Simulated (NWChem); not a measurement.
System: C2H6O2Si; SMILES O([SiH3])CC=O

NWChem input:

```
start job
memory heap 200 mb stack 900 mb global 1100 mb
geometry units angstroms noautosym nocenter noautoz
  O     -0.761919     2.393143     0.000000
  C      0.371530     2.010599     0.000000
  C      0.799986     0.564728     0.000000
  O     -0.285324    -0.292418     0.000000
  Si    -0.195861    -1.958124     0.000000
  H      1.240748     2.723853     0.000000
  H      1.460038     0.428241     0.884785
  H      1.460038     0.428241    -0.884785
  H     -1.595801    -2.454123     0.000000
  H      0.533674    -2.442695     1.213782
  H      0.533674    -2.442695    -1.213782
end
basis spherical
  O library pcsseg-1
  C library pcsseg-1
  Si library pcsseg-1
  H library pcsseg-1
end
dft
  xc slater vwn_5
  iterations 150
end
property
  shielding 9 1 2 3 4 5 6 7 9 10
end
task dft property
```

Coordinates come from a PBE0/def2-SVP optimisation.

GIAO values for the isolated, static molecule; σ is the absolute isotropic shielding, δ = σ(reference) − σ with the isolated reference molecule computed at the same levels (13C: tetramethylsilane, 1H: tetramethylsilane, 17O: water, 29Si: tetramethylsilane).

Atoms are numbered as in the input.

Problem. Predict the main results of this run. (LDA (Slater exchange, VWN5)/pcSseg-1, GIAO.) Quantities: δ O1 (ppm); δ C2 (ppm); δ C3 (ppm); δ O4 (ppm); δ Si5 (ppm); δ H6 (ppm); δ H9 (rotor mean) (ppm).

Solution. 
```json
{
  "δ O1 (ppm)": "709.5",
  "δ C2 (ppm)": "205.0",
  "δ C3 (ppm)": "82.0",
  "δ O4 (ppm)": "21.1",
  "δ Si5 (ppm)": "-24.6",
  "δ H6 (ppm)": "9.81",
  "δ H9 (rotor mean) (ppm)": "5.27"
}
```
